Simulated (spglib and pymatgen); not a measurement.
This cell was written in a non-standard basis with a shifted origin.

```xyz
12
Lattice="7.2383 4.3248 0.0000 -7.2383 -4.3248 7.2667 0.0000 -4.3248 0.0000" Properties=species:S:1:pos:R:3 pbc="T T T"
Ge     3.2664    -0.2656     2.9301
Ge    -1.2006    -2.4280     1.6221
Ge    -4.8198    -6.7528     6.5634
Ge    -0.3527    -0.2656     5.2554
Nd    -2.4872    -2.4280     4.4423
Nd     1.1319    -2.4280     3.7431
Nd     4.5530    -0.2656     0.1098
Nd     0.9339    -0.2656     0.8090
Ni     3.3127     1.8968     1.6883
Ni    -0.3065    -2.4280     6.4972
Ni    -1.2469    -4.5904     2.8639
Ni    -4.8660    -4.5904     5.3216
```

Problem. Determine the space group and list the independent atoms.

Solution. Orthorhombic, point group mmm, Pearson symbol oP12; the primitive cell holds 12 atoms. Sites, in one of the equivalent choices of origin:

Space group Pnma (No. 62); a = 7.238 Å, b = 4.325 Å, c = 7.267 Å, α = 90.00°, β = 90.00°, γ = 90.00°

```json
[
 {"atom": "Nd", "site": "4c", "symmetry": ".m.", "x": "0.4863", "y": "0.2500", "z": "0.2019"},
 {"atom": "Ni", "site": "4c", "symmetry": ".m.", "x": "0.1850", "y": "0.2500", "z": "0.9191"},
 {"atom": "Ge", "site": "4c", "symmetry": ".m.", "x": "0.1914", "y": "0.7500", "z": "0.0900"}
]
```

The structure is the DFT-relaxed one (GGA, GGA+U or r2SCAN) of Materials Project entry mp-1210049. Analysis: spglib and pymatgen, 0.01 Å.
